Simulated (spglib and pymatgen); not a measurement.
Data:

```
CELL_PARAMETERS angstrom
      3.66736     2.11735     6.64888
     -3.66736     2.11735     6.64888
      0.00000    -4.23471     6.64888
ATOMIC_POSITIONS crystal
  Na 0.68525 0.68525 0.68525
  Na 0.49119 0.49119 0.49119
  Na 0.19162 0.19162 0.19162
  Gd 0.99787 0.99787 0.99787
  Br 0.61173 0.89384 0.26196
  Br 0.26196 0.61173 0.89384
  Br 0.89384 0.26196 0.61173
  Br 0.08877 0.78365 0.38895
  Br 0.38895 0.08877 0.78365
  Br 0.78365 0.38895 0.08877
```

### Question
Find the space group, the conventional cell and the occupied Wyckoff positions.

### Answer
Trigonal, point group 3, Pearson symbol hR10; the primitive cell holds 10 atoms. Sites, in one of the equivalent choices of origin:

Space group R3, hexagonal axes (No. 146); a = b = 7.335 Å, c = 19.947 Å, α = β = 90.00°, γ = 120.00°

| atom | site | symmetry | x | y | z |
|---|---|---|---|---|---|
| Na | 3a | 3. | 0.0000 | 0.0000 | 0.3147 |
| Na | 3a | 3. | 0.0000 | 0.0000 | 0.5088 |
| Na | 3a | 3. | 0.0000 | 0.0000 | 0.8084 |
| Gd | 3a | 3. | 0.0000 | 0.0000 | 0.0021 |
| Br | 9b | 1 | 0.0287 | 0.3395 | 0.0775 |
| Br | 9b | 1 | 0.6650 | 0.0299 | 0.2462 |

The structure is the DFT-relaxed one (GGA, GGA+U or r2SCAN) of Materials Project entry mp-1173681. (spglib and pymatgen; tolerance 0.01 Å.)
